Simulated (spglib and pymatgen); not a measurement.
Tm4CdPt: cubic, a = 13.4240 Å, b = 13.4240 Å, c = 13.4240 Å, α = 90.00°, β = 90.00°, γ = 90.00°.

**Question.** Compute d for (111) and (3 -1 1) and their interplanar angle.

**Answer.** d(111) = 7.750 Å, d(3 -1 1) = 4.047 Å, angle between normals 58.5°; both lie in the zone [1 1 -2].

**Question.** Compute d for (2 1 -1) and (1 -2 2) and their interplanar angle.

**Answer.** d(2 1 -1) = 5.480 Å, d(1 -2 2) = 4.475 Å, angle between normals 105.8°; both lie in the zone [0 -1 -1].

**Question.** Compute d for (-1 1 0) and (3 -2 1) and their interplanar angle.

**Answer.** d(-1 1 0) = 9.492 Å, d(3 -2 1) = 3.588 Å, angle between normals 160.9°; both lie in the zone [1 1 -1].

Structure: Materials Project mp-1208037, relaxed with DFT. Analysis: spglib and pymatgen, 0.01 Å.
